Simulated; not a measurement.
Input and output of a relaxation of the atoms for Be (P-3m1, 2 atoms in the cell).

Method of the run: PBE (plane waves, PAW).

The change in words: one atom moved by 0.15 angstrom; relax: default → atoms; relax.f_tol: default → 0.2 eV/Å. Reference geometry:
```
Be
1.0
    1.13928    -1.97328     0.00000
    1.13928     1.97328     0.00000
    0.00000     0.00000     3.56210
Be
2
Direct
  0.33333   0.66667   0.25000
  0.66667   0.33333   0.75000
```

Reference input (self-consistent single point, DFT, PBE, plane waves, default PAW files): basis.ecutwfc = 30.9 Ry; kpoints.mp_grid.grid = 16 16 9; hamiltonian.xc = pbe; hamiltonian.pseudopotentials = {kind: paw} (the program's default PAW files); scf.occupations.method = fermi_dirac; scf.occupations.width = 0.0073 Ry. This run's input differs from it in these lines:

Input for the program:
```diff
@@ -6,4 +6,4 @@
   atoms:
-    - { symbol: Be, position: [0.33333333, 0.66666667, 0.25000000] }
-    - { symbol: Be, position: [0.66666667, 0.33333333, 0.75000000] }
+    - { symbol: Be, position: [0.33333300, 0.66666700, 0.29211000] }
+    - { symbol: Be, position: [0.66666700, 0.33333300, 0.75000000] }
 basis:
@@ -17,2 +17,4 @@
   occupations: { method: fermi_dirac, width: 0.0073 Ry }
+relax:
+  f_tol: 0.2
 output:
```

Output, abridged:

```
   [... SCF lines of the steps left out ...]
relax step   1: F+E_penalty+E_count = -185.44378574 eV  Δ(F+E_penalty+E_count) = +0.000e0 eV  max|allowed force component| = 1.200e0 eV/Å  Δτ_max = 0.0000 Å  (6 SCF iters, dr2 threshold 1.00e-4 eV, accepted)
relax step   2: F+E_penalty+E_count = -185.51465047 eV  Δ(F+E_penalty+E_count) = -7.086e-2 eV  max|allowed force component| = 5.339e-1 eV/Å  Δτ_max = 0.0410 Å  (4 SCF iters, dr2 threshold 8.99e-5 eV, accepted)
relax step   3: F+E_penalty+E_count = -185.53275526 eV  Δ(F+E_penalty+E_count) = -1.810e-2 eV  max|allowed force component| = 2.494e-3 eV/Å  Δτ_max = 0.0341 Å  (5 SCF iters, accepted)
the relaxation is at rest under the 12 symmetry operations that the run kept from its start: a minimum is not shown …
Stability not checked: this state was not tested for a lower state beside it, because too few of the mixer's solves of this state at the end of the SCF gave a …
Free energy (F): -185.532755 eV
Internal energy: -185.529752 eV  (E = F + TS)
E sigma→0 (E₀):  -185.531254 eV
Entropy (-TS):   -0.003003 eV (-1.501 meV/atom)
Fermi energy:    7.971674 eV
--- Forces (eV/Å), atoms counted from 1 ---
  atom   1  Be    -0.00000000     0.00000000     0.00249365
   [... lines left out ...]
--- Relaxed structure (3 steps of the walk, 3 accepted, 0 SCFs on fresh bases) ---
  F+E_penalty+E_count = -185.53275526 eV   max|allowed force component| = 2.494e-3 eV/Å
  atoms:
    - { symbol: Be, position: [0.33333333333333326, 0.6666666666666666, 0.2710104830555609] }
    - { symbol: Be, position: [0.6666666666666666, 0.33333333333333326, 0.7710995169444392] }
```

The run converged.  The full log also holds: “iter 3 did not close the SCF: its close was put off for the readings that it lacked (scf_convergence_deferred on its scf_iter line)”.

Summary of the result:
| Quantity | Value |
|---|---|
| Free energy E − TS (on the zero of these files) | -185.5328 eV |
| Fermi level (on the code's own zero) | 7.97 eV |
| Pressure | -1.44 GPa |
| Largest force (vector length) | 0.002 eV/Å |
| Relaxation steps | 3 |

The starting cell has typed, rounded lattice constants, without a prior relaxation at this level. Its lattice was rescaled by up to half a per cent. For this run, on top of that: one atom moved by 0.15 angstrom. The relaxation keeps the symmetry of its start, so its end need not be a minimum. The program's pressure includes its estimate of the finite-basis (Pulay) stress.
